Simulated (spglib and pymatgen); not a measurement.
Space group Pm-3m (No. 221); a = b = c = 9.365 Å, α = β = γ = 90.00°

```
atom  site  symmetry       x       y       z
----  ----  --------  ------  ------  ------
Ce      3d    4/mm.m  0.0000  0.0000  0.5000
Cd     12i      m.m2  0.0000  0.3452  0.3452
Cd     12j      m.m2  0.2662  0.2662  0.5000
Cd      8g       .3m  0.1574  0.1574  0.1574
Cd      1b      m-3m  0.5000  0.5000  0.5000
```

Question: List the strongest reflections for Fe Kα radiation (λ = 1.93735 Å).

Answer: Simulated powder pattern, Fe Kα, λ = 1.93735 Å (kinematic, ideal powder, no thermal factors, no anomalous dispersion; the 30 strongest lines at most, above 1 %, up to 2θ = 90°):

```
2θ (°)  d (Å)  I/Imax (%)          hkl
------  -----  ----------  -----------
11.87   9.365         2.1        (100)
23.88   4.682         1.6        (200)
29.35   3.823         2.2        (211)
36.16   3.122         1.9        (300)
38.18   2.961          38        (310)
40.13   2.824          89        (311)
41.99   2.703          80        (222)
43.79   2.597          49        (320)
48.88   2.341         9.7        (400)
50.49   2.271         100  (410)+(322)
52.06   2.207          70  (330)+(411)
56.59   2.044          50        (421)
60.89   1.912         2.6        (422)
62.29   1.873         2.0  (430)+(500)
63.66   1.837         1.2  (431)+(510)
65.02   1.802         1.7  (511)+(333)
67.70   1.739         1.5  (432)+(520)
71.62   1.656          20        (440)
72.91   1.630         2.5  (441)+(522)
74.19   1.606          14  (433)+(530)
75.46   1.583          17        (531)
76.72   1.561          17  (600)+(442)
77.98   1.540         6.5        (610)
79.23   1.519         2.0  (532)+(611)
82.95   1.463          34  (540)+(621)
84.19   1.445         3.4        (541)
86.65   1.412          21        (622)
87.87   1.396          14  (542)+(630)
89.10   1.381         4.1        (631)
```

The structure is the DFT-relaxed one (GGA, GGA+U or r2SCAN) of Materials Project entry mp-640089. Analysis: spglib and pymatgen, 0.01 Å.
